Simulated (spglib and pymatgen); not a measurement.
**Ba₂LuB₂ClO₆ in P2₁/m**

Space group P2₁/m (No. 11); a = 6.4252 Å, b = 5.3115 Å, c = 11.3839 Å, α = γ = 90.00°, β = 96.01°

| atom | site | symmetry | x | y | z |
|---|---|---|---|---|---|
| Ba | 2e | m | 0.3433 | 0.2500 | 0.0793 |
| Ba | 2e | m | 0.0946 | 0.2500 | 0.7036 |
| Lu | 2e | m | 0.3470 | 0.2500 | 0.4161 |
| B | 2e | m | 0.7894 | 0.2500 | 0.4312 |
| B | 2e | m | 0.3749 | 0.7500 | 0.2309 |
| Cl | 2e | m | 0.8519 | 0.2500 | 0.0886 |
| O | 4f | 1 | 0.2910 | 0.5199 | 0.2680 |
| O | 2e | m | 0.5178 | 0.7500 | 0.1476 |
| O | 4f | 1 | 0.6698 | 0.0288 | 0.4369 |
| O | 2e | m | 0.0041 | 0.7500 | 0.5873 |

Problem. What layers does a cut along (010) meet, and what is the surface unit cell?

Solution. Surface mesh 6.425 Å × 11.384 Å, angle 96.0°, area 72.74 Å². The stacking repeats (up to a lateral shift) every 5.312 Å. Layers (atoms within 0.1 Å grouped), per mesh:

```csv
layer,height (Å),atoms,gap to next (Å)
1,0.02,O2,0.26
2,0.28,O2,1.20
3,1.48,B2 Ba2 Cl Lu O2,1.20
4,2.68,O2,0.26
5,2.94,O2,1.20
6,4.14,B2 Ba2 Cl Lu O2,1.20
```

Structure: Materials Project mp-1228639, relaxed with DFT. By spglib and pymatgen, symprec 0.01 Å.
